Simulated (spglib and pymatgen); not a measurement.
Space group Fm-3m (No. 225); a = b = c = 10.832 Å, α = β = γ = 90.00°

```csv
atom,site,symmetry,x,y,z
K,8c,-43m,0.2500,0.2500,0.2500
Ag,4b,m-3m,0.5000,0.5000,0.5000
Bi,4a,m-3m,0.0000,0.0000,0.0000
Cl,24e,4m.m,0.0000,0.0000,0.2505
```

Q: With the formal charges K +1, Ag +1, Bi +3, Cl -1, give the electrostatic site potentials and the Ewald energy per formula unit.

A: Ewald energy -70.37 eV per K2AgBiCl6 (-6790 kJ/mol). Potentials: K (8c) -7.16 V, Ag (4b) -11.85 V, Bi (4a) -21.06 V, Cl (24e) 8.57 V (zero of potential: the cell average). This is the point-charge term alone, without repulsion, polarisation or covalency.

Structure: Materials Project mp-1110920, relaxed with DFT. Analysis: spglib and pymatgen, 0.01 Å.
